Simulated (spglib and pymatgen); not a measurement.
MnFeP: a form to analyse

This cell was written in a non-standard basis with a shifted origin.

```yaml
crystal:
  lattice:
    - [-0.48313, 2.71507, -5.08805]
    - [2.86214, 1.90439, 0.74444]
    - [3.80841, -4.61888, -2.82634]
  atoms:
    - { symbol: Fe, position: [0.77042, 0.18512, 0.47421] }
    - { symbol: Fe, position: [0.97570, 0.68512, 0.97421] }
    - { symbol: Fe, position: [0.47570, 0.68512, 0.59967] }
    - { symbol: Fe, position: [0.27042, 0.18512, 0.09967] }
    - { symbol: Mn, position: [0.15330, 0.18512, 0.70871] }
    - { symbol: Mn, position: [0.65330, 0.18512, 0.86517] }
    - { symbol: Mn, position: [0.09282, 0.68512, 0.36517] }
    - { symbol: Mn, position: [0.59282, 0.68512, 0.20871] }
    - { symbol: P, position: [0.85388, 0.68512, 0.66096] }
    - { symbol: P, position: [0.39224, 0.18512, 0.41292] }
    - { symbol: P, position: [0.35388, 0.68512, 0.91292] }
    - { symbol: P, position: [0.89224, 0.18512, 0.16096] }
```

Find the space group, the conventional cell and the occupied Wyckoff positions.

Orthorhombic, point group mmm, Pearson symbol oP12; the primitive cell holds 12 atoms. Sites, in one of the equivalent choices of origin:

Space group Pnma (No. 62); a = 5.787 Å, b = 3.517 Å, c = 6.620 Å, α = β = γ = 90.00°

| atom | site | symmetry | x | y | z |
|---|---|---|---|---|---|
| Mn | 4c | .m. | 0.0302 | 0.2500 | 0.1718 |
| Fe | 4c | .m. | 0.1474 | 0.2500 | 0.5627 |
| P | 4c | .m. | 0.2308 | 0.7500 | 0.3760 |

Coordinates from mp-1101988 of the Materials Project (computed, not measured). By spglib and pymatgen, symprec 0.01 Å.
